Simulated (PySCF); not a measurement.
Gas-phase reaction: SnF4 + SnF2 = 2 SnF3

Energies from PySCF, thermal terms from the rigid-rotor harmonic-oscillator model, ideal gas at 1 bar. † marks an energy on the PBE0/def2-TZVP geometry and frequencies. CCSD(T) freezes the core. Open shells (unrestricted): SnF3 (multiplicity 2); the rest are closed-shell singlets. Sn: scalar-relativistic def2 core potential, no spin-orbit coupling. SnF3: computed as isolated molecules; such fragments, hydroxides, amides, oligomers or adducts are transient or little studied in the gas. CCSD(T) isn't extrapolated to the basis-set limit.

CCSD(T)/def2-SVP† gives ΔH°(298 K) = 194 kJ.

Task: What do LDA/def2-TZVP†, ωB97X-V/def2-TZVP†, ωB97M-V/def2-TZVP† give?

Result: LDA/def2-TZVP†: 179 kJ; ωB97X-V/def2-TZVP†: 193 kJ; ωB97M-V/def2-TZVP†: 188 kJ. For scale, ΔH°(298 K) is 194 kJ at this level, 188 kJ at ωB97M-V/def2-TZVP†, and runs from 145 to 212 kJ over the 17 levels computed.
